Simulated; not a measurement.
C2H2 (SMILES [C]=C) at its CCSD(T)/cc-pVTZ minimum, average atomic masses, point group C2v.
(charge 0, multiplicity 1):
```xyz
4

C     -0.51222     0.08053     0.21345
C      0.68171    -0.10717    -0.28408
H     -0.66563     0.81489     0.99911
H     -1.35392    -0.49739    -0.15754
```

Cores are frozen in the correlated methods.

Run with an electronic-structure code (Gaussian orbitals). Each number belongs to the level named beside it.

Harmonic frequencies (cm⁻¹): 339 746 1227 1662 3130 3221.

**Question.** Work out the rotational constants, the zero-point energy, and the ideal-gas entropy and heat capacity at 298.15 K and 1 bar (rigid rotor, harmonic oscillator).

**Answer.** 
Principal moments 1.781, 12.929, 14.710 u Å² give 16.8576/I = 9.465, 1.304, 1.146 cm⁻¹. Zero point: Σω/2 = 5162 cm⁻¹ = 14.76 kcal/mol. Translation R(1.5 ln M + 2.5 ln T − 1.1517) with M = 26.038 u: 149.51 J/(mol K). Rotation with σ = 2: q = 703.0, S = R(ln q + 3/2) = 66.98. Vibration, summed over R(u/(eᵘ − 1) − ln(1 − e⁻ᵘ)) with u = 1.43878ω/T: 6.34, of which the lowest mode gives 5.09. S° = 222.8 J/(mol K); C_p = 4R + 10.76 = 44.02 J/(mol K).

Doubts at one or more of the structures used: a restricted determinant that unrestricted orbitals would lower (CCSD(T)/cc-pVTZ).

The program is a code for electronic structure.
